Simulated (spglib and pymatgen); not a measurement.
Nd(MnGe)$_{6}$: a form to analyse

The cell below is in an arbitrary setting: basis, origin, orientation and order of atoms are not standard.

```yaml
crystal:
  lattice:
    - [-2.61352, 4.52675, 8.17796]
    - [0.00000, 0.00000, 8.17796]
    - [2.61352, 4.52675, 8.17796]
  atoms:
    - { symbol: Ge, position: [0.23345, 0.55545, 0.48575] }
    - { symbol: Ge, position: [0.90011, 0.37456, 0.15241] }
    - { symbol: Ge, position: [0.56678, 0.54122, 0.81908] }
    - { symbol: Ge, position: [0.56678, 0.04122, 0.81908] }
    - { symbol: Ge, position: [0.23345, 0.86033, 0.48575] }
    - { symbol: Ge, position: [0.90011, 0.87456, 0.15241] }
    - { symbol: Mn, position: [0.73345, 0.46017, 0.98575] }
    - { symbol: Mn, position: [0.73345, 0.96017, 0.48575] }
    - { symbol: Mn, position: [0.73345, 0.45561, 0.48575] }
    - { symbol: Mn, position: [0.73345, 0.95561, 0.98575] }
    - { symbol: Mn, position: [0.23345, 0.96017, 0.98575] }
    - { symbol: Mn, position: [0.23345, 0.45561, 0.98575] }
    - { symbol: Nd, position: [0.23345, 0.20789, 0.48575] }
```

Question: What is the symmetry of this crystal? Give space group, standard cell and sites.

Answer: Hexagonal, point group 6/mmm, Pearson symbol hP13; the primitive cell holds 13 atoms. Sites, in one of the equivalent choices of origin:

Space group P6/mmm (No. 191); a = 5.2270 Å, b = 5.2270 Å, c = 8.1780 Å, α = 90.00°, β = 90.00°, γ = 120.00°

```
atom  site  symmetry       x       y       z
----  ----  --------  ------  ------  ------
Nd      1a     6/mmm  0.0000  0.0000  0.0000
Mn      6i       2mm  0.5000  0.5000  0.2523
Ge      2c      -6m2  0.3333  0.6667  0.0000
Ge      2d      -6m2  0.3333  0.6667  0.5000
Ge      2e       6mm  0.0000  0.0000  0.3476
```

Coordinates from mp-1104674 of the Materials Project (computed, not measured). (spglib and pymatgen; tolerance 0.01 Å.)
